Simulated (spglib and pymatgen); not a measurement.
Simulated powder pattern, Fe Kα, λ = 1.93735 Å (kinematic, ideal powder, no thermal factors, no anomalous dispersion; the 14 strongest lines at most, above 1 %, up to 2θ = 90°):

```tsv
2θ (°)	I/Imax (%)
31.61	19
38.24	11
41.20	73
45.38	42
49.22	100
52.90	58
54.05	64
57.41	49
60.80	27
68.17	9.1
75.14	14
76.05	20
81.85	34
86.67	19
```

To which candidate does the pattern belong?
(A) DyGa2Ni3, P-62m (No. 189), a = b = 8.6993 Å, c = 4.0336 Å, α = β = 90.00°, γ = 120.00°
(B) Lu6GaNi2, Immm (No. 71), a = 9.0478 Å, b = 9.2654 Å, c = 9.5970 Å, α = β = γ = 90.00°
(C) Dy3Ni13B2, P6/mmm (No. 191), a = b = 4.9283 Å, c = 10.9064 Å, α = β = 90.00°, γ = 120.00°
(D) Tm6GaNi2, Immm (No. 71), a = 9.1120 Å, b = 9.3905 Å, c = 9.6895 Å, α = β = γ = 90.00°

A, DyGa2Ni3, P-62m (No. 189), a = b = 8.6993 Å, c = 4.0336 Å, α = β = 90.00°, γ = 120.00°

Other candidates: Tm6GaNi2, DFT-relaxed, Materials Project mp-1188961; Lu6GaNi2, DFT-relaxed, Materials Project mp-1105906; Dy3Ni13B2, DFT-relaxed, Materials Project mp-542729.

Structure: Materials Project mp-1225918, relaxed with DFT. Worked out with spglib and pymatgen to 0.01 Å.
